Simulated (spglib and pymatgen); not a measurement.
**Sr2MgIrO6: a form to analyse**

Space group Fm-3m (No. 225); a = 7.973 Å, b = 7.973 Å, c = 7.973 Å, α = 90.00°, β = 90.00°, γ = 90.00°

```tsv
atom	site	symmetry	x	y	z
Sr	8c	-43m	0.2500	0.2500	0.2500
Mg	4a	m-3m	0.0000	0.0000	0.0000
Ir	4b	m-3m	0.5000	0.5000	0.5000
O	24e	4m.m	0.0000	0.0000	0.2562
```

Problem. List the spots of the zero-order Laue zone for the beam along [010].

Solution. one of each Friedel pair, out to 0.79 1/Å (kinematic intensities, thin crystal, no double diffraction; above 0.5 % of the strongest):

```csv
hkl,g (1/Å),d (Å),I (%)
202,0.355,2.819,61
2 0 -2,0.355,2.819,61
400,0.502,1.993,100
004,0.502,1.993,100
402,0.561,1.783,0.8
4 0 -2,0.561,1.783,0.8
204,0.561,1.783,0.8
2 0 -4,0.561,1.783,0.8
404,0.710,1.409,50
4 0 -4,0.710,1.409,50
600,0.753,1.329,0.6
006,0.753,1.329,0.6
602,0.793,1.261,13
6 0 -2,0.793,1.261,13
206,0.793,1.261,13
2 0 -6,0.793,1.261,13
```

Structure: Materials Project mp-16307, relaxed with DFT. By spglib and pymatgen, symprec 0.01 Å.
